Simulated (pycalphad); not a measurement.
An equivalent pycalphad script:

```python
from pycalphad import Database, equilibrium, calculate, variables as v
import numpy as np
db = Database('COST507.tdb')
comps = ['AL', 'TA', 'VA']
phases = ['AL3M_D022', 'AL3TA2_H', 'AL3TA2_L', 'BCC_A2', 'FCC_A1', 'LIQUID', 'SIGMA']
eq = equilibrium(db, comps, phases, {v.X('TA'): 0.2385, v.T: np.arange(1850, 499, -50), v.P: 101325, v.N: 1}, output=['HM', 'SM'])
```

Source of the numbers: pycalphad with the COST 507 light-alloy database (1999); pressure 1 atm. The database dates from 1999; later assessments differ in places, in temperatures and in the compounds included. Amounts are mole fractions of atoms. Diffusion is slow at the low end, where real alloys seldom reach equilibrium.

Results at three of the temperatures:

```
T = 1300.00 K, P = 101325 Pa, N = 1 mol of atoms
G = -89913 J/mol, H = -1275 J/mol, S = 68.18 J/(mol K)  (SER reference)
chemical potentials (J/mol): Al -66104, Ta -165933
phase             fraction      x(Al)      x(Ta)
AL3M_D022           0.9533     0.7500     0.2500
LIQUID              0.0467     0.9965     0.0035
```

```
T = 950.00 K, P = 101325 Pa, N = 1 mol of atoms
G = -67675 J/mol, H = -12253 J/mol, S = 58.34 J/(mol K)  (SER reference)
chemical potentials (J/mol): Al -39034, Ta -159123
phase             fraction      x(Al)      x(Ta)
AL3M_D022           0.9540     0.7500     0.2500
LIQUID              0.0460     0.9999    9.1e-05
```

```
T = 800.00 K, P = 101325 Pa, N = 1 mol of atoms
G = -59392 J/mol, H = -17438 J/mol, S = 52.44 J/(mol K)  (SER reference)
chemical potentials (J/mol): Al -30175, Ta -152676
phase             fraction      x(Al)      x(Ta)
AL3M_D022           0.9539     0.7500     0.2500
FCC_A1              0.0461     0.9997   0.000323
```

Changes of the phase set, refined by bisection:

| T (K) | phases above | phases below |
|---|---|---|
| 934.0 | AL3M_D022 + LIQUID | AL3M_D022 + FCC_A1 |

Database names, with the compositions (at.%) that they take in these runs: AL3M_D022: Al 75 Ta 25. FCC_A1 is fcc.
